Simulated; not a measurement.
Dissociation curve of B2, triplet.

Levels: ROCCSD(T) = CCSD(T) on ROHF/cc-pVDZ, frozen core; UKS-PBE0 = unnamed code with unrestricted PBE0/cc-pVDZ; UKS-B3LYP = unnamed code with unrestricted B3LYP/cc-pVDZ; NEVPT2 = unnamed code with SC NEVPT2 on CASSCF(6,8)/cc-pVDZ, frozen core; UKS-PBE = unrestricted PBE/cc-pVDZ; NEVPT4(SD) = FIC NEVPT4(SD) on CASSCF(6,8)/cc-pVDZ, frozen core; MRCISD+Q = FIC MRCISD+Q on CASSCF(6,8)/cc-pVDZ, frozen core; FCI = full CI/cc-pVDZ, frozen core run with an electronic-structure code.

Cost and accuracy over the 11 points of the scan, with FCI as yardstick. Costs are rough ratios of core time on shared cores, each with its mean field (Kohn-Sham runs search longer for lower solutions than correlated ones do); the miss is the largest error against full CI of the curve after the mean shift, in kJ/mol.

```json
[
 {"level": "ROCCSD(T)", "relative cost": "1", "largest error": "82.0"},
 {"level": "UKS-PBE0", "relative cost": "3", "largest error": "46.1"},
 {"level": "UKS-B3LYP", "relative cost": "3", "largest error": "42.1"},
 {"level": "NEVPT2", "relative cost": "4", "largest error": "0.5"},
 {"level": "UKS-PBE", "relative cost": "4", "largest error": "30.7"},
 {"level": "NEVPT4(SD)", "relative cost": "5", "largest error": "0.2"},
 {"level": "MRCISD+Q", "relative cost": "6", "largest error": "0.1"}
]
```

Costs within a factor of two of each other count as equal.

The scan ran from 1.22 to 6.57 Å; beyond the distances shown full CI changes its symmetry label. The T1 diagnostic of CCSD on the restricted reference of ROCCSD(T) exceeds 0.045 at 1.53 to 1.88 Å. At the minimum ROCCSD(T) lies far from FCI: another state is possible. The unrestricted solution behind UKS-PBE0 changes between 1.79 and 1.88 Å, which can leave a kink. The unrestricted determinant behind UKS-PBE0 is spin-contaminated at 1.22 to 1.79 Å (<S²> up to 2.9, against 2.00 for a pure triplet). The unrestricted determinant behind UKS-B3LYP is spin-contaminated at 1.22 to 1.73 Å (<S²> up to 2.8, against 2.00 for a pure triplet). The unrestricted determinant behind UKS-PBE is spin-contaminated at 1.22 to 1.79 Å (<S²> up to 2.8, against 2.00 for a pure triplet). Also computed but left out beside FCI, since their determinant holds another spin at the minimum (<S²> over 0.7 above the pure value): UHF, UMP2, UCCSD, UCCSD(T), UHF/3-21G, UMP2/3-21G.
